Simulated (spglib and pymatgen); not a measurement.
HfNi3 in R-3m

Space group R-3m, hexagonal axes (No. 166); a = b = 5.219 Å, c = 19.084 Å, α = β = 90.00°, γ = 120.00°

```csv
atom,site,symmetry,x,y,z
Hf,6c,3m,0.0000,0.0000,0.2188
Hf,3a,-3m,0.0000,0.0000,0.0000
Ni,18h,.m,0.1774,0.3548,0.1101
Ni,9e,.2/m,0.0000,0.5000,0.0000
```

### Question
Expand the sites to the full conventional cell.

### Answer
36 atoms, in fractional coordinates:

```
atom       x       y       z
----  ------  ------  ------
Hf    0.0000  0.0000  0.2188
Hf    0.0000  0.0000  0.7812
Hf    0.3333  0.6667  0.4479
Hf    0.3333  0.6667  0.8855
Hf    0.6667  0.3333  0.1145
Hf    0.6667  0.3333  0.5521
Hf    0.0000  0.0000  0.0000
Hf    0.3333  0.6667  0.6667
Hf    0.6667  0.3333  0.3333
Ni    0.0215  0.5107  0.2232
Ni    0.1559  0.3119  0.5566
Ni    0.1559  0.8441  0.5566
Ni    0.1774  0.3548  0.1101
Ni    0.1774  0.8226  0.1101
Ni    0.3119  0.1559  0.4434
Ni    0.3548  0.1774  0.8899
Ni    0.4893  0.5107  0.2232
Ni    0.4893  0.9785  0.2232
Ni    0.5107  0.0215  0.7768
Ni    0.5107  0.4893  0.7768
Ni    0.6452  0.8226  0.1101
Ni    0.6881  0.8441  0.5566
Ni    0.8226  0.1774  0.8899
Ni    0.8226  0.6452  0.8899
Ni    0.8441  0.1559  0.4434
Ni    0.8441  0.6881  0.4434
Ni    0.9785  0.4893  0.7768
Ni    0.0000  0.5000  0.0000
Ni    0.1667  0.3333  0.3333
Ni    0.1667  0.8333  0.3333
Ni    0.3333  0.1667  0.6667
Ni    0.5000  0.0000  0.0000
Ni    0.5000  0.5000  0.0000
Ni    0.6667  0.8333  0.3333
Ni    0.8333  0.1667  0.6667
Ni    0.8333  0.6667  0.6667
```

The structure is the DFT-relaxed one (GGA, GGA+U or r2SCAN) of Materials Project entry mp-7285. (spglib and pymatgen; tolerance 0.01 Å.)
